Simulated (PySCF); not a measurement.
Calculation: PBE-D3(BJ)/def2-TZVP // PBE0-D4/def2-TZVP in PySCF. Isolated molecules, 0 K electronic values unless said otherwise. One relaxed conformer stands for a flexible species; it need not be the lowest. Delta-SCF ions had no search for a lower state. Excitations are Tamm–Dancoff values on a coarser integration grid. The basis has no diffuse functions, so Rydberg states are missing or too high.

Reference species (SMILES): `O[SiH3]` (neutral, multiplicity 1).

| Quantity | Value |
|---|---|
| S1 oscillator strength | 0.002 |
| vertical ionisation energy (Delta-SCF) | 10.90 eV |
| T1 excitation (TDA) | 6.15 eV |
| HOMO–LUMO gap | 6.38 eV |

Changed species: `O[SiH2]Cl` (H–O–Si–Cl torsion 61°) (X = chloro; the reference has X = H).

### Question
Predict the effect on the S1 oscillator strength, vertical ionisation energy (Delta-SCF), T1 excitation (TDA) and HOMO–LUMO gap.

### Answer
the S1 oscillator strength hardly moves; the vertical ionisation energy (Delta-SCF) decreases by 0.17 eV, to 10.73 eV; the T1 excitation (TDA) increases by 0.45 eV, to 6.60 eV; the HOMO–LUMO gap goes up by 0.39 eV, to 6.77 eV.
